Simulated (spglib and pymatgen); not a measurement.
Space group I4/mmm (No. 139); a = b = 8.805 Å, c = 5.108 Å, α = β = γ = 90.00°

```tsv
atom	site	symmetry	x	y	z
Er	2a	4/mmm	0.0000	0.0000	0.0000
Al	8i	m2m.	0.0000	0.3475	0.0000
Al	8j	m2m.	0.0000	0.2176	0.5000
Cu	8f	..2/m	0.2500	0.2500	0.2500
```

In the conventional cell, repeated periodically, the Al atom at (0.0000, 0.3475, 0.0000) of the first cell is removed; no atom relaxes.

Question: Which space group has the crystal after this change?

Answer: Orthorhombic, point group mm2 (order 4, from 16), Pearson symbol oP25. Sites in one of the equivalent settings:

Space group Pmm2 (No. 25); a = 5.108 Å, b = c = 8.805 Å, α = β = γ = 90.00°

```
atom  site  symmetry       x       y       z
----  ----  --------  ------  ------  ------
Er      1a       mm2  0.0000  0.0000  0.0000
Al      2h       m..  0.5000  0.1525  0.5000
Al      1a       mm2  0.0000  0.0000  0.6525
Al      2g       m..  0.0000  0.2824  0.5000
Al      1c       mm2  0.5000  0.0000  0.7824
Al      1c       mm2  0.5000  0.0000  0.2176
Cu      4i         1  0.7500  0.7500  0.7500
Er      1d       mm2  0.5000  0.5000  0.5000
Al      2g       m..  0.0000  0.3475  0.0000
Al      1d       mm2  0.5000  0.5000  0.8475
Al      1d       mm2  0.5000  0.5000  0.1525
Al      2h       m..  0.5000  0.2176  0.0000
Al      1b       mm2  0.0000  0.5000  0.2824
Al      1b       mm2  0.0000  0.5000  0.7176
Cu      4i         1  0.2500  0.2500  0.2500
```

Structure: Materials Project mp-1104269, relaxed with DFT. Analysis: spglib and pymatgen, 0.01 Å.
